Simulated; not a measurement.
Unnamed-code run on a (111) slab of Na2S (cut from a parent of space group no. 225; 9 atoms in the cell): self-consistent single point.

Level of theory: PBE (plane waves, PAW; the unnamed code).

```xyz
9
Lattice="4.6106 0.0000 0.0000 2.3053 3.9929 0.0000 0.0000 0.0000 23.4114" Properties=species:S:1:pos:R:3 pbc="T T T"
Na     0.0000     0.0000     7.0000
Na     4.6106     2.6619     8.8823
Na     2.3053     1.3310    10.7646
Na     0.0000     0.0000    12.6468
Na     4.6106     2.6619    14.5291
Na     2.3053     1.3310    16.4114
S      2.3053     1.3310     7.9412
S      4.6106     2.6619    11.7057
S      0.0000     0.0000    15.4702
```

Reference input (self-consistent single point, DFT, PBE, plane waves, default PAW files): basis.ecutwfc = 30.9 Ry; kpoints.mp_grid.grid = 6 6 1; hamiltonian.xc = pbe; hamiltonian.pseudopotentials = {kind: paw} (the program's default PAW files); scf.occupations.method = fermi_dirac; scf.occupations.width = 0.0015 Ry. This run's input differs from it in these lines:

Input for the unnamed code:
```diff
@@ -19,3 +19,3 @@
 kpoints:
-  mp_grid: { grid: [6, 6, 1] }
+  mp_grid: { grid: [3, 3, 1] }
 hamiltonian:
```

Output, abridged:

```
SCF iter   1: F=—  HF=-11633.793127 eV  |F-HF|=—  |Δ(HF+E_count)|=         —  Δρ=5.86e-4  dr2=4.99e-3  ethr=1.77e-3  ⟨swp⟩=8.3  Hψ=574  notcnv=0
all-band conjugate gradients solve this SCF's bands
preconditioner: auto → Resta (q_TF=auto, 2.025 Å⁻¹)
SCF iter   2: F=—  HF=-11633.789482 eV  |F-HF|=—  |Δ(HF+E_count)|=   3.64e-3  Δρ=2.16e-4  dr2=4.37e-4  ethr=6.93e-6  ⟨swp⟩=2.7  Hψ=273  notcnv=0  defer=8
SCF iter   3: F=—  HF=-11633.789656 eV  |F-HF|=—  |Δ(HF+E_count)|=   1.73e-4  Δρ=9.31e-5  dr2=1.26e-4  ethr=6.06e-7  ⟨swp⟩=2.7  Hψ=195  notcnv=0  defer=8
SCF iter   4: F=—  HF=-11633.789722 eV  |F-HF|=—  |Δ(HF+E_count)|=   6.67e-5  Δρ=2.21e-5  dr2=5.72e-6  ethr=1.76e-7  ⟨swp⟩=3.0  Hψ=188  notcnv=0  defer=8
SCF iter   5: F=—  HF=-11633.789620 eV  |F-HF|=—  |Δ(HF+E_count)|=   1.02e-4  Δρ=8.71e-6  dr2=4.80e-7  ethr=7.95e-9  ⟨swp⟩=2.0  Hψ=249  notcnv=0  defer=8
SCF iter   6: F=-11633.789620 eV  HF=-11633.789620 eV  |F-HF|=3.89e-8  |Δ(HF+E_count)|=   2.18e-7  Δρ=2.76e-6  dr2=4.12e-8  ethr=1.39e-10  ⟨swp⟩=10.3  Hψ=639  notcnv=0
SCF 1 converged in 6 iterations: F = -11633.789620 eV  dr2 = 4.12e-8
Free energy (F): -11633.789620 eV
Internal energy: -11633.789620 eV  (E = F + TS)
E sigma→0 (E₀):  -11633.789620 eV
Fermi energy:    0.266028 eV
--- Forces (eV/Å), atoms counted from 1 ---
  atom   1  Na     0.00000000     0.00000000     0.14709870
  atom   2  Na    -0.00000000    -0.00000000     0.02842987
  atom   3  Na     0.00000000     0.00000000     0.00860277
  atom   4  Na    -0.00000000     0.00000000    -0.00860277
  atom   5  Na     0.00000000     0.00000000    -0.02842987
  atom   6  Na    -0.00000000    -0.00000000    -0.14709870
  atom   7  S     -0.00000000    -0.00000000    -0.24930271
  atom   8  S     -0.00000000    -0.00000000     0.00000000
  atom   9  S      0.00000000     0.00000000     0.24930271
--- Stress (GPa, compression-positive) ---
       -0.200789      -0.000000      -0.000000
       -0.000000      -0.200789      -0.000000
       -0.000000       0.000000       0.117613
  P = ⅓ Tr σ = -0.0947 GPa (-0.947 kbar)
  The stress holds the Pulay correction. Without it, at fixed plane waves, as pw.x and ABINIT print it: P = -0.0964 GPa
```

The run converged in 6 iterations. Against the reference run the free energy goes up by 5.5 meV/atom, the largest force moves little (0.254 to 0.249 eV/Å) and the gap on the mesh goes from 2.286 to 2.274 eV.

The starting cell has typed, rounded lattice constants, without a prior relaxation at this level. The slab is cut from that crystal, and its faces are unrelaxed. Its lattice was rescaled by up to half a per cent. Spin polarisation is off, though cut faces can carry moments; a gap of a slab can lie between surface states.
